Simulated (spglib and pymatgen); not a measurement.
```yaml
crystal:
  lattice:
    - [0.00000, 5.30077, 5.30077]
    - [5.30077, 0.00000, 5.30077]
    - [5.30077, 5.30077, 0.00000]
  atoms:
    - { symbol: Cs, position: [0.75000, 0.75000, 0.75000] }
    - { symbol: Cs, position: [0.25000, 0.25000, 0.25000] }
    - { symbol: Sc, position: [0.00000, 0.00000, 0.00000] }
    - { symbol: Ag, position: [0.50000, 0.50000, 0.50000] }
    - { symbol: Cl, position: [0.76305, 0.23695, 0.23695] }
    - { symbol: Cl, position: [0.23695, 0.76305, 0.76305] }
    - { symbol: Cl, position: [0.23695, 0.76305, 0.23695] }
    - { symbol: Cl, position: [0.76305, 0.23695, 0.76305] }
    - { symbol: Cl, position: [0.23695, 0.23695, 0.76305] }
    - { symbol: Cl, position: [0.76305, 0.76305, 0.23695] }
```

Question: Compute the reciprocal basis b1, b2, b3 (a_i·b_j = 2π δ_ij).

Answer: rows in 1/Å:
```
-0.5927   0.5927   0.5927
 0.5927  -0.5927   0.5927
 0.5927   0.5927  -0.5927
```

Zone volume 0.8327 Å⁻³.

Question: Reduce the Γ-centred 6×6×6 Monkhorst–Pack mesh by symmetry and time reversal: how many points are left?

Answer: 16 of 216.

The structure is the DFT-relaxed one (GGA, GGA+U or r2SCAN) of Materials Project entry mp-1112622. Worked out with spglib and pymatgen to 0.01 Å.
